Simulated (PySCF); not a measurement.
Gas-phase reaction: AlH(CH3)2 + CH3C(CH3)2CH3 → Al(CH3)3 + 2 C2H5

Method: PySCF energies plus ideal-gas RRHO corrections (1 bar). † marks an energy on the PBE0/def2-TZVP geometry and frequencies; other levels use their own. MP2 freezes the core. 6-31G* has spherical d functions here. Open shells (unrestricted): C2H5 (multiplicity 2); the rest are closed-shell singlets. AlH(CH3)2: computed as isolated molecules; such fragments, hydroxides, amides, oligomers or adducts are transient or little studied in the gas. MP2 isn't extrapolated to the basis-set limit.

HF/6-31G* gives ΔH°(298 K) = 222 kJ.

What do BLYP/def2-TZVP†, MP2/def2-SVP†, LDA/def2-TZVP† give?

BLYP/def2-TZVP†: 278 kJ; MP2/def2-SVP†: 377 kJ; LDA/def2-TZVP†: 406 kJ. For scale, ΔH°(298 K) is 222 kJ at this level, 344 kJ at ωB97M-V/def2-TZVP†, and runs from 206 to 406 kJ over the 17 levels computed († marks an energy on the PBE0/def2-TZVP geometry).
